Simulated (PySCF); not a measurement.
Gas-phase reaction: WOCl4 + 2 O = WO3 + 2 Cl2

Computed with PySCF (xtb for GFN2) and rigid-rotor harmonic-oscillator thermochemistry at 1 bar. † marks an energy on the PBE0/def2-TZVP geometry and frequencies; other levels use their own. Open shells (unrestricted): O (multiplicity 3); the rest are closed-shell singlets. GFN2 has no spin-polarisation term. Spin-orbit splitting is ignored; it lowers the true energy and changes the entropy of O. W: scalar-relativistic def2 core potential, no spin-orbit coupling.

ωB97M-V/def2-TZVP† gives ΔH°(298 K) = -183 kJ.

### Question
What do ωB97X-V/def2-TZVP†, GFN2-xTB, M06-2X/def2-TZVP† give?

### Answer
ωB97X-V/def2-TZVP†: -183 kJ; GFN2-xTB: -710 kJ; M06-2X/def2-TZVP†: -186 kJ. For scale, ΔH°(298 K) is -183 kJ at this level, -183 kJ at ωB97X-V/def2-TZVP†, and runs from -710 to 291 kJ over the 17 levels computed.
